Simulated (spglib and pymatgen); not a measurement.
# Ga$_{3}$Ir: one structure

Space group P4₂/mnm (No. 136); a = b = 6.5209 Å, c = 6.6129 Å, α = β = γ = 90.00°

```tsv
atom	site	symmetry	x	y	z
Ga	4c	2/m..	0.0000	0.5000	0.0000
Ga	8j	..m	0.1378	0.1378	0.2416
Ir	4f	m.2m	0.3397	0.3397	0.0000
```

**Question.** List the spots of the zero-order Laue zone for the beam along [101].

**Answer.** one of each Friedel pair, out to 0.65 1/Å (kinematic intensities, thin crystal, no double diffraction; above 0.5 % of the strongest):

| hkl | g (1/Å) | d (Å) | I (%) |
|---|---|---|---|
| 1 0 -1 | 0.215 | 4.643 | 24 |
| 1 1 -1 | 0.264 | 3.782 | 47 |
| 1 -1 -1 | 0.264 | 3.782 | 47 |
| 1 2 -1 | 0.375 | 2.668 | 2.9 |
| 1 -2 -1 | 0.375 | 2.668 | 2.9 |
| 2 0 -2 | 0.431 | 2.322 | 2.8 |
| 2 1 -2 | 0.457 | 2.187 | 100 |
| 2 -1 -2 | 0.457 | 2.187 | 100 |
| 1 3 -1 | 0.508 | 1.969 | 0.5 |
| 1 -3 -1 | 0.508 | 1.969 | 0.5 |
| 2 2 -2 | 0.529 | 1.891 | 15 |
| 2 -2 -2 | 0.529 | 1.891 | 15 |
| 040 | 0.613 | 1.630 | 31 |
| 2 3 -2 | 0.630 | 1.587 | 9.4 |
| 2 -3 -2 | 0.630 | 1.587 | 9.4 |
| 3 0 -3 | 0.646 | 1.548 | 30 |

Coordinates from mp-1189634 of the Materials Project (computed, not measured). Analysis: spglib and pymatgen, 0.01 Å.
